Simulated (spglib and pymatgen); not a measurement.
## Dy(NiB)2 structure problem

The cell below is in an arbitrary setting: basis, origin, orientation and order of atoms are not standard.

```
CELL_PARAMETERS angstrom
     -3.84605     1.95333    -2.40263
      0.86698    -5.16785     0.12838
     -2.50526    -2.96340     4.63462
ATOMIC_POSITIONS crystal
  B  0.48687 0.63312 0.62112
  B  0.85489 0.94472 0.67250
  B  0.98687 0.28640 0.12112
  B  0.35489 0.29144 0.17250
  Dy 0.42088 0.90895 0.89681
  Dy 0.92088 0.66889 0.39681
  Ni 0.12059 0.25925 0.84648
  Ni 0.72117 0.50921 0.94714
  Ni 0.22117 0.31859 0.44714
  Ni 0.62059 0.06863 0.34648
```

Task: What is the symmetry of this crystal? Give space group, standard cell and sites.

Result: Monoclinic, point group 2/m, Pearson symbol mS20; the primitive cell holds 10 atoms. Sites, in one of the equivalent choices of origin:

Space group C2/c (No. 15); a = 8.3694 Å, b = 5.2416 Å, c = 6.8074 Å, α = γ = 90.00°, β = 126.87°

```
atom  site  symmetry       x       y       z
----  ----  --------  ------  ------  ------
Dy      4e         2  0.0000  0.1200  0.2500
Ni      8f         1  0.3750  0.0953  0.3003
B       8f         1  0.1708  0.3266  0.0257
```

The structure is the DFT-relaxed one (GGA, GGA+U or r2SCAN) of Materials Project entry mp-1079900. By spglib and pymatgen, symprec 0.01 Å.
